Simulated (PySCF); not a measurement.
Gas-phase reaction: N₂H₂ + AlH₃ + 2 AlCl₂ → 2 AlCl₂NH₂ + AlH

Method: PySCF energies (xtb for GFN2) plus ideal-gas RRHO corrections (1 bar). † marks an energy on the PBE0/def2-TZVP geometry and frequencies; other levels use their own. CCSD(T) freezes the core. 6-31G* has spherical d functions here. Open shells (unrestricted): AlCl₂ (multiplicity 2); the rest are closed-shell singlets. GFN2 has no spin-polarisation term. AlH₃, AlCl₂NH₂: computed as isolated molecules; such fragments, hydroxides, amides, oligomers or adducts are transient or little studied in the gas. CCSD(T) isn't extrapolated to the basis-set limit.

| level | ΔH°(298 K), kJ |
|---|---|
| CCSD(T)/def2-SVP† | [?] |
| CCSD(T)/def2-TZVPP† | [?] |
| GFN2-xTB | -431 |
| HF/6-31G* | -487 |
| HF/def2-TZVP† | -521 |
| M06-2X/def2-TZVP† | -609 |
| PBE/def2-SVP | -539 |
| PBE0/def2-TZVP | -573 |
| r2SCAN/def2-TZVP† | [?] |
| LDA/def2-TZVP† | [?] |

Task: Some entries are withheld; supply them.

Result: 
- CCSD(T)/def2-SVP†, ΔH°(298 K), kJ: -566
- CCSD(T)/def2-TZVPP†, ΔH°(298 K), kJ: -605
- r2SCAN/def2-TZVP†, ΔH°(298 K), kJ: -572
- LDA/def2-TZVP†, ΔH°(298 K), kJ: -620
